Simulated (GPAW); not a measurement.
**Input and output of a self-consistent single point for SrAl2 (P1, 6 atoms in the cell) (GPAW)**

Method: LDA (Perdew-Wang 92), GPAW PAW datasets LDA (gpaw-data 1.0.1) (plane waves; GPAW 25.7.0).

Input:

```python
from ase import Atoms
from ase.units import GPa
from gpaw import GPAW

atoms = Atoms(['Sr', 'Sr', 'Al', 'Al', 'Al', 'Al'],
              cell=[[0.000000, 4.128745, 4.128745],
                    [4.128745, 0.000000, 4.128745],
                    [4.128745, 4.128745, 0.000000]],
              scaled_positions=[[-0.005415, -0.010618, 0.008706],
                                [0.258239, 0.257678, 0.245646],
                                [0.623512, 0.617522, 0.628976],
                                [0.121902, 0.623699, 0.634529],
                                [0.624503, 0.632067, 0.110104],
                                [0.627259, 0.129651, 0.622039]],
              pbc=True)

calc = GPAW(mode={'name': 'pw', 'ecut': 550},
            xc='LDA',
            kpts={'size': (4, 4, 4), 'gamma': True},
            occupations={'name': 'methfessel-paxton', 'width': 0.1, 'order': 0},
            nbands=-10,
            convergence={'density': 1e-05, 'energy': 1e-05},
            symmetry={'symmorphic': False, 'tolerance': 0.0005},
            maxiter=100,
            txt='-')

atoms.calc = calc

energy = atoms.get_potential_energy()
print('Energy (eV):', round(energy, 6))
forces = atoms.get_forces()
print('Forces (eV/Ang):')
print(forces.round(5))
stress = atoms.get_stress()
print('Stress (GPa, Voigt):', (stress / GPa).round(4))
```

Output, abridged:

```
Input parameters:
  convergence: {density: 1e-05,
                energy: 1e-05}
  kpts: {gamma: True,
         size: (4, 4, 4)}
  maxiter: 100
  mode: {ecut: 550,
         name: pw}
  nbands: -10
  occupations: {name: methfessel-paxton,
                order: 0,
                width: 0.1}
  symmetry: {symmorphic: False,
             tolerance: 0.0005}

species:
  Sr:
    name: Strontium
    Z: 38.0
    valence: 10
    core: 28
    charge: 0.0
    file: Sr.LDA.gz

    # Using partial waves for Sr as LCAO basis

  Al:
    name: Aluminium
    Z: 13.0
    valence: 3
    core: 10
    charge: 0.0
    file: Al.LDA.gz

    # Using partial waves for Al as LCAO basis

Reference energy: -199107.155357  # eV

Spin-paired calculation

Convergence criteria:
 Maximum [total energy] change in last 3 cyles: 1e-05 eV / valence electron
 Maximum integral of absolute [dens]ity change: 1e-05 electrons / valence electron
 Maximum integral of absolute [eigenst]ate change: 4e-08 eV^2 / valence electron
 Maximum number of scf [iter]ations: 100

Symmetries present (total): 1
Symmetries with fractional translations: 0
64 k-points: 4 x 4 x 4 Monkhorst-Pack grid + [1/8,1/8,1/8]
36 k-points in the irreducible part of the Brillouin zone
       k-points in crystal coordinates                weights
   0:     0.00000000    0.00000000    0.00000000          1/64
   1:     0.00000000    0.00000000    0.25000000          2/64
   2:     0.00000000    0.00000000    0.50000000          1/64
   [... 7 lines left out ...]
          ...
  35:     0.50000000    0.50000000    0.50000000          1/64

Wave functions: Plane wave expansion
  Cutoff energy: 550.000 eV
  Number of coefficients (min, max): 4088, 4156
  Pulay-stress correction: 0.000000 eV/Ang^3 (de/decut=0.000000)

Occupation numbers: Methfessel-Paxton:
  width: 0.1000  # eV
  order: 0

Eigensolver

Densities:
  Coarse grid: 32*32*32 grid
  Fine grid: 64*64*64 grid
  Total Charge: 0.000000

Density mixing:
  Method: separate
  Backend: pulay
  Linear mixing parameter: 0.05
  old densities: 5
  Damping of long wavelength oscillations: 50

Hamiltonian:
  XC and Coulomb potentials evaluated on a 64*64*64 grid
  External potential:
    NoExternalPotential

Number of atoms: 6
Number of atomic orbitals: 26
Number of bands in calculation: 26
Number of valence electrons: 32
Bands to converge: occupied

Density initialized from atomic densities
  26 bands from LCAO basis set

Atomic positions and initial magnetic moments

Positions:
   0 Sr    -0.007894    0.013588   -0.066196    ( 0.0000,  0.0000,  0.0000)
   1 Sr     2.078096    2.080413    2.130090    ( 0.0000,  0.0000,  0.0000)
   2 Al     5.146472    5.171204    5.123913    ( 0.0000,  0.0000,  0.0000)
   3 Al     5.194903    3.123111    3.078396    ( 0.0000,  0.0000,  0.0000)
   4 Al     3.064235    3.033005    5.188057    ( 0.0000,  0.0000,  0.0000)
   5 Al     3.103536    5.158033    3.125088    ( 0.0000,  0.0000,  0.0000)

Unit cell:
           periodic     x           y           z      points  spacing
  1. axis:    yes    0.000000    4.128745    4.128745    32     0.1490
  2. axis:    yes    4.128745    0.000000    4.128745    32     0.1490
  3. axis:    yes    4.128745    4.128745    0.000000    32     0.1490

  Lengths:   5.838927   5.838927   5.838927
  Angles:   60.000000  60.000000  60.000000

Effective grid spacing dv^(1/3) = 0.1626

     iter     time        total  log10-change:
                         energy   eigst   dens
iter:   1 --:--:--   -22.500617
iter:   2 --:--:--   -22.557796   -1.43  -1.15
iter:   3 --:--:--   -22.435521   -2.31  -1.20
iter:   4 --:--:--   -22.504213   -1.83  -1.30
iter:   5 --:--:--   -22.390216   -2.83  -1.59
iter:   6 --:--:--   -22.385373   -3.56  -2.27
iter:   7 --:--:--   -22.385813   -4.23  -2.47
iter:   8 --:--:--   -22.382519   -3.79  -2.51
iter:   9 --:--:--   -22.382590   -5.15  -2.86
iter:  10 --:--:--   -22.382482c  -4.77  -2.82
iter:  11 --:--:--   -22.382404c  -5.87  -3.30
iter:  12 --:--:--   -22.382397c  -7.54c -3.53
iter:  13 --:--:--   -22.382406c  -6.66  -3.59
iter:  14 --:--:--   -22.382400c  -7.39  -3.63
iter:  15 --:--:--   -22.382401c  -7.80c -3.70
iter:  16 --:--:--   -22.382398c  -7.78c -3.74
iter:  17 --:--:--   -22.382385c  -6.94  -3.81
iter:  18 --:--:--   -22.382387c  -8.24c -3.97
iter:  19 --:--:--   -22.382388c  -8.75c -4.06
iter:  20 --:--:--   -22.382392c  -7.77c -4.12
iter:  21 --:--:--   -22.382393c  -9.04c -4.65
iter:  22 --:--:--   -22.382393c -10.01c -4.82
iter:  23 --:--:--   -22.382393c  -8.93c -4.92
iter:  24 --:--:--   -22.382393c  -9.89c -5.02c

Converged after 24 iterations.

Dipole moment: (-9.078782, -9.880756, -6.915684) |e|*Ang

Energy contributions relative to reference atoms: (reference = -199107.155357)

Kinetic:        +17.833905
Potential:       -6.186703
External:        +0.000000
XC:             -33.450663
Entropy (-ST):   -0.023364
Local:           -0.567249
SIC:             +0.000000
--------------------------
Free energy:    -22.394075
Extrapolated:   -22.382393

Showing only first 2 kpts
 Kpt  Band  Eigenvalues  Occupancy
  0    14      4.06320    2.00000
  0    15      4.09300    2.00000
  0    16      4.52724    2.00000
  0    17      4.53925    2.00000

  1    14      4.39158    2.00000
  1    15      5.40938    1.87380
  1    16      5.48821    1.32148
  1    17      5.59609    0.26645

Fermi level: 5.51751

No gap
No difference between direct/indirect transitions
Energy (eV): -22.382393

Forces in eV/Ang:
  0 Sr    0.05050   -0.04793    0.30955
  1 Sr   -0.05505   -0.04639   -0.33629
  2 Al    0.01233   -0.05350    0.05249
  3 Al   -0.12259   -0.05056    0.08820
  4 Al    0.08377    0.20335   -0.08970
  5 Al    0.03113   -0.00485   -0.02432

Stress tensor:
     0.015375    -0.001420    -0.000148
    -0.001420     0.015775    -0.000332
    -0.000148    -0.000332     0.015027
Stress (GPa, Voigt): [ 2.4633  2.5274  2.4075 -0.0532 -0.0237 -0.2274]
```

The run converged in 24 iterations. GPAW prints stress with tension positive.

The starting cell comes from a database of computed structures (which also holds hypothetical and non-ambient phases and stackings), without a prior relaxation at this level. Its atoms were displaced at random from the sites of space group no. 227.

Cost on one core of a shared machine: roughly 80 s.
